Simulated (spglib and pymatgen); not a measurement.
Space group P6₃/mmc (No. 194); a = 8.289 Å, b = 8.289 Å, c = 6.942 Å, α = 90.00°, β = 90.00°, γ = 120.00°

```json
[
 {"atom": "Ba", "site": "6h", "symmetry": "mm2", "x": "0.2954", "y": "0.1477", "z": "0.2500"},
 {"atom": "Li", "site": "2c", "symmetry": "-6m2", "x": "0.3333", "y": "0.6667", "z": "0.2500"},
 {"atom": "N", "site": "2a", "symmetry": "-3m.", "x": "0.0000", "y": "0.0000", "z": "0.0000"}
]
```

Q: What layers does a cut along (100) meet, and what is the surface unit cell?

A: Surface mesh 6.942 Å × 8.289 Å, angle 90.0°, area 57.54 Å². The stacking repeats (up to a lateral shift) every 7.179 Å. Layers (atoms within 0.1 Å grouped), per mesh:

| layer | height (Å) | atoms | gap to next (Å) |
|---|---|---|---|
| 1 | 0.00 | Li | 0.27 |
| 2 | 0.27 | Ba | 1.06 |
| 3 | 1.33 | Ba2 | 1.06 |
| 4 | 2.39 | N2 | 1.06 |
| 5 | 3.45 | Ba2 | 1.06 |
| 6 | 4.51 | Ba | 0.27 |
| 7 | 4.79 | Li | 2.39 |

The structure is the DFT-relaxed one (GGA, GGA+U or r2SCAN) of Materials Project entry mp-13288. (spglib and pymatgen; tolerance 0.01 Å.)
